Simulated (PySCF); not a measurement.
SMILES [SeH]C[SiH2]c1cccs1, GFN2-xTB optimised geometry. Atoms within 1.6 Å of the plane z = 1.5 Å (x, y, z in Å): Se1 (4.14, -0.17, -0.02), C2 (2.23, -0.62, -0.05), Si3 (1.15, 0.95, 0.01), C4 (-0.63, 0.39, 0.00), C5 (-1.18, -0.86, 0.00), C6 (-2.59, -0.86, 0.00), C7 (-3.11, 0.40, 0.00), S8 (-1.88, 1.60, 0.00), H11 (2.09, -1.25, 0.84), H13 (1.45, 1.71, 1.22), H14 (-0.59, -1.76, 0.00), H15 (-3.20, -1.75, 0.00), H16 (-4.14, 0.70, 0.00).

Calculation: PBE0/def2-TZVP run with PySCF.

Map of the electrostatic potential (hartree/e), clipped to [-0.08, 0.12] on the plane z = 1.5 Å:

```
|:::::::::::::::::::::::::|
|:::::::::::::::::::::::::|
|:::::::::::::::::::::::::|
|:::::::::::::::::::::::::|
|:::::::::::::::::::::::::|
|:::::::::::::::::......::|
|::::::::..::::::........:|
|::::::::..::::--:........|
|:::::::::::::-@@=..  ....|
|:::-::::--::-=@@*.    ...|
|::--::::::::-+%@=:     ..|
|::--:::.::.:-+#+-:... ...|
|::::::......:=++=--=-:...|
|:::::.......:-=++==+=-...|
|::::::.:..:::-=%@*===:...|
|:::::::::::::-=#@*=--:...|
|::::::::::::---=+=--::...|
|:::::::::::--------::::::|
|:::::::::::-------:::::::|
|::::::::::::----:::::::::|
|:::::::::::::::::::::::::|
|:::::::::::::::::::::::::|
|:::::::::::::::::::::::::|
|:::::::::::::::::::::::::|
|:::::::::::::::::::::::::|
```
Scale: ten equal steps from -0.037 (start of ' ') to 0.120 (end of '@'), in the order ' .:-=+*#%@'; x runs from -6.50 to 6.50, y from -6.50 (bottom) to 6.50 (top).
